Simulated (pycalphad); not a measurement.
# Phase fractions of Al-2.993Zn-2.25Sn (wt.%)

CALPHAD calculation (pycalphad, COST 507 light-alloy database (1999)), 1 atm. The database dates from 1999; later assessments differ in places, in temperatures and in the compounds included. Amounts are mole fractions of atoms.

| T (°C) | liquid | fcc | bct (Sn) |
|---|---|---|---|
| 667 | 1.000 | - | - |
| 627 | ___ | ___ | - |
| 587 | 0.020 | 0.980 | - |
| 547 | 0.007 | 0.993 | - |
| 507 | 0.006 | 0.994 | - |
| 467 | 0.006 | 0.994 | - |
| 427 | 0.006 | 0.994 | - |
| 387 | 0.006 | 0.994 | - |
| 347 | 0.006 | 0.994 | - |
| 307 | 0.006 | 0.994 | - |
| 267 | 0.006 | 0.994 | - |
| 227 | 0.006 | 0.994 | - |
| 187 | - | 0.995 | 0.005 |
| 147 | - | 0.995 | 0.005 |
| 107 | - | 0.995 | 0.005 |

Problem. Fill in the missing entries.

Solution. 
- 627, liquid: 0.106
- 627, fcc: 0.894
